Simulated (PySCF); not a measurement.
C2H7ClOSn, SMILES CC[O][SnH2][Cl]. Atoms are numbered in the order given.

```xyz
12

Sn     0.5754     0.6254     0.1253
Cl     1.7069    -1.4362    -0.2328
O     -1.3362     0.3325    -0.3950
C     -2.0921    -0.6776     0.2685
C     -3.5051    -0.6691    -0.2931
H      1.1515     1.7924    -0.9947
H      0.6867     0.9539     1.8183
H     -2.1241    -0.5025     1.3736
H     -1.6302    -1.6833     0.1190
H     -3.9830     0.3177    -0.1305
H     -4.1268    -1.4468     0.1955
H     -3.4873    -0.8663    -1.3836
```

Geometry: PBE-D3(BJ)/def2-SVP. The def2 effective core potentials stand for the cores of Sn; spin–orbit coupling is left out. One conformer was computed; it need not be the lowest.

Computed with PBE-D3(BJ)/def2-SVP (PySCF).

Frequencies are harmonic and unscaled.

Computed harmonic wavenumbers and intensities:
| mode | ν (cm⁻¹) | IR (km/mol) | moving atoms (share of kinetic energy) |
|---|---|---|---|
| 1 | 33 | 1.4 | Cl 32 %, C 31 %, H 18 %, O 12 % |
| 2 | 63 | 1.3 | H 47 %, C 36 %, Cl 13 % |
| 3 | 119 | 4.8 | O 45 %, H 23 %, C 17 %, Cl 10 % |
| 4 | 181 | 7.4 | O 48 %, H 17 %, C 16 %, Sn 11 %, Cl 8 % |
| 5 | 263 | 1.5 | H 84 %, O 9 % |
| 6 | 304 | 3.3 | C 55 %, H 25 %, Sn 16 % |
| 7 | 357 | 41.6 | Cl 76 %, Sn 23 % |
| 8 | 416 | 38.9 | H 86 % |
| 9 | 491 | 2.8 | H 95 % |
| 10 | 604 | 26.5 | H 59 %, O 33 % |
| 11 | 616 | 154.8 | H 55 %, O 35 % |
| 12 | 636 | 104.5 | H 98 % |
| 13 | 792 | 0.9 | H 93 % |
| 14 | 901 | 28.8 | H 44 %, C 31 %, O 25 % |
| 15 | 1062 | 87.2 | C 59 %, H 23 %, O 18 % |
| 16 | 1091 | 110.6 | C 50 %, H 32 %, O 18 % |
| 17 | 1128 | 2.9 | H 61 %, C 36 % |
| 18 | 1251 | 0.9 | H 91 % |
| 19 | 1324 | 3.4 | H 80 %, C 20 % |
| 20 | 1362 | 50.9 | H 72 %, C 27 % |
| 21 | 1400 | 7.1 | H 97 % |
| 22 | 1424 | 2.2 | H 95 % |
| 23 | 1450 | 9.5 | H 92 % |
| 24 | 1847 | 100.2 | H 99 % |
| 25 | 1903 | 115.9 | H 99 % |
| 26 | 2884 | 61.7 | H 94 % |
| 27 | 2936 | 34.7 | H 91 %, C 9 % |
| 28 | 2975 | 17.7 | H 97 % |
| 29 | 3070 | 16.1 | H 91 %, C 9 % |
| 30 | 3074 | 16.5 | H 90 %, C 10 % |
